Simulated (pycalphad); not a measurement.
**Phase fractions of Al-7.32Li-10.49Cu (at.%)**

Computed with pycalphad from the COST 507 light-alloy database (1999), at 1 atm. The data set is of 1999 and partly superseded. Phase fractions are per mole of atoms.

```csv
T (K),liquid,fcc,ALCULI_TB,ALCULI_T1
860,1.000,-,-,-
780,-,0.681,0.214,0.105
700,-,0.652,0.193,0.155
620,-,0.635,0.171,0.194
540,-,0.625,0.153,0.222
```

Database names, with the compositions (at.%) that they take in these runs: ALCULI_TB: Al 60 Cu 32 Li 8; ALCULI_T1: Al 50 Li 25 Cu 25.
